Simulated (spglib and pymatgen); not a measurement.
## GdOF: one structure

Space group P4/nmm, origin choice 1 (No. 129); a = b = 3.8949 Å, c = 5.5503 Å, α = β = γ = 90.00°

```tsv
atom	site	symmetry	x	y	z
Gd	2c	4mm	0.5000	0.0000	0.2866
O	2b	-4m2	0.5000	0.5000	0.5000
F	2a	-4m2	0.0000	0.0000	0.0000
```

Task: Which lines does a powder of this crystal give with Cu Kα radiation (λ = 1.54184 Å)?

Result: Simulated powder pattern, Cu Kα, λ = 1.54184 Å (kinematic, ideal powder, no thermal factors, no anomalous dispersion; the 30 strongest lines at most, above 1 %, up to 2θ = 90°):

| 2θ (°) | I/Imax (%) | hkl |
|---|---|---|
| 15.97 | 4.4 | (001) |
| 27.99 | 100 | (101) |
| 32.26 | 7.9 | (002) |
| 32.51 | 21 | (110) |
| 36.42 | 3.3 | (111) |
| 39.89 | 8.2 | (102) |
| 46.45 | 33 | (112) |
| 46.64 | 20 | (200) |
| 49.25 | 2.4 | (003) |
| 54.94 | 9.7 | (103) |
| 55.27 | 30 | (211) |
| 57.84 | 6.9 | (202) |
| 60.26 | 4.7 | (113) |
| 63.01 | 4.2 | (212) |
| 67.50 | 1.3 | (004) |
| 68.09 | 5.9 | (220) |
| 70.16 | 3.4 | (203) |
| 72.28 | 4.5 | (104) |
| 74.87 | 7.8 | (213) |
| 75.15 | 6.1 | (301) |
| 76.94 | 1.2 | (114) |
| 77.36 | 3.2 | (222) |
| 77.50 | 4.1 | (310) |
| 81.92 | 1.0 | (302) |
| 86.03 | 2.7 | (204) |
| 86.44 | 10 | (312) |
| 88.52 | 1.9 | (223) |

Structure: Materials Project mp-754349, relaxed with DFT. By spglib and pymatgen, symprec 0.01 Å.
